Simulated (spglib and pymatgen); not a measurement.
The cell below is in an arbitrary setting: basis, origin, orientation and order of atoms are not standard.

```
Nb3Co4B7
1.0
  -14.04523     8.26539   -12.19632
    6.59621    -2.92048    10.62695
   -6.04648     9.55098     6.09838
B Co Nb
14 8 6
Cartesian
 -6.09698   8.44807   4.69281
  3.14921  -0.38838   8.36948
 -7.21317   9.85210   4.68136
 -4.84861   5.86840   3.41168
 -6.40380   5.95592   1.00023
 -7.06052   5.55850  -0.57494
 -5.96480   7.27242   3.40023
 -5.13557   5.00783   1.84286
 -8.32875   6.50659  -1.41757
 -5.11133   8.35055   6.16724
-10.59980   8.76533  -2.20741
 -9.46073   5.66957  -7.99425
 -2.56830   3.63741   4.25213
 -6.95045   7.36995   1.92580
 -8.35884   8.75927   1.42131
 -8.54174  10.36727   3.18583
 -9.25816   8.21881  -0.73085
 -3.52004   5.35322   4.90720
-16.84885  15.76707  -3.37243
 -3.70294   6.96123   6.67173
-12.17188  12.52066   0.05550
  0.11010   3.19984   8.03754
 -1.86596   5.14912   7.32973
-10.19582  10.57137   0.76331
 -0.80948   2.40212   5.52272
-13.99916  13.23322  -1.99628
-12.10785  10.75267  -2.10701
  1.39039   0.84691   7.09889
```

**Question.** Reduce this cell to its standard setting and name the space group.

**Answer.** Orthorhombic, point group mmm, Pearson symbol oS56; the primitive cell holds 28 atoms. Sites, in one of the equivalent choices of origin:

Space group Cmcm (No. 63); a = 3.193 Å, b = 18.327 Å, c = 8.857 Å, α = β = γ = 90.00°

```json
[
 {"atom": "Nb", "site": "4c", "symmetry": "m2m", "x": "0.0000", "y": "0.3017", "z": "0.2500"},
 {"atom": "Nb", "site": "8f", "symmetry": "m..", "x": "0.0000", "y": "0.5809", "z": "0.0550"},
 {"atom": "Co", "site": "4c", "symmetry": "m2m", "x": "0.0000", "y": "0.4580", "z": "0.2500"},
 {"atom": "Co", "site": "4c", "symmetry": "m2m", "x": "0.0000", "y": "0.1564", "z": "0.2500"},
 {"atom": "Co", "site": "8f", "symmetry": "m..", "x": "0.0000", "y": "0.1992", "z": "0.5054"},
 {"atom": "B", "site": "4c", "symmetry": "m2m", "x": "0.0000", "y": "0.0450", "z": "0.2500"},
 {"atom": "B", "site": "8f", "symmetry": "m..", "x": "0.0000", "y": "0.1099", "z": "0.6477"},
 {"atom": "B", "site": "8f", "symmetry": "m..", "x": "0.0000", "y": "0.7101", "z": "0.1444"},
 {"atom": "B", "site": "8f", "symmetry": "m..", "x": "0.0000", "y": "0.0156", "z": "0.5935"}
]
```

The structure is the DFT-relaxed one (GGA, GGA+U or r2SCAN) of Materials Project entry mp-4212. Analysis: spglib and pymatgen, 0.01 Å.
